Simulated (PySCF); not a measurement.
Input for PySCF: R-B3LYP/6-31G* on CH5NSe (SMILES C[Se]N).

```python
from pyscf import gto, scf, dft, mp
from pyscf.data.elements import chemcore

mol = gto.M(
    atom='''
    C    -1.51474278   -0.57553886   -0.86855350
    Se   -1.01596425   -0.37286850    1.02522407
    N     0.71729308   -1.03897854    1.04689667
    H    -1.48724855   -1.62447013   -1.15632559
    H    -2.53425606   -0.20074237   -0.96247107
    H    -0.85297505    0.01490731   -1.49883026
    H     0.74078357   -2.01101562    0.76441283
    H     1.32702353   -0.49583144    0.44819257
    ''',
    basis='6-31g*',
    cart=True,
    charge=0, spin=0, verbose=3, max_memory=1800)
mf = dft.RKS(mol, xc='b3lyp')
mf.conv_tol = 1e-8
mf.max_cycle = 100
mf.kernel()
if not mf.converged:
    mf = mf.newton().run(mf.mo_coeff, mf.mo_occ)
```

### Question
What total energy does the run end on?

### Answer
-2497.1400 hartree.
